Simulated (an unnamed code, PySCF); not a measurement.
CF3I, SMILES FC(I)(F)F.

Coordinates come from a r2SCAN-D4/def2-SVP optimisation. The def2 effective core potentials stand for the cores of I; spin–orbit coupling is left out.

Vertical ionisation energy (IE) and electron affinity (EA) in eV. Rows of orbital energies are one-electron estimates. Where ΔSCF, EOM or ADC give a negative EA the extra electron is unbound and the value depends on the basis.

| level | IE | EA |
|---|---|---|
| −ε(HOMO), −ε(LUMO), r2SCAN/def2-TZVP (PySCF) | 7.30 | 2.71 |
| −ε(HOMO), −ε(LUMO), PBE/def2-TZVP (PySCF) | 6.97 | 2.83 |
| ΔSCF, CAM-B3LYP/def2-SVPD (unnamed code), final states of multiplicity 2 and 2 | 10.82 | 0.24 |
| ΔSCF, PBE/def2-SVPD (unnamed code), final states of multiplicity 2 and 2 | 10.55 | 0.13 |

Problem. What vertical singlet–triplet gap does ΔSCF give with CAM-B3LYP/def2-SVPD (unnamed code) and with PBE/def2-SVPD (unnamed code)? (Estimate from the structure and the level; the computed values follow.)

Solution. 4.05 and 4.13 eV (triplet above singlet where positive).
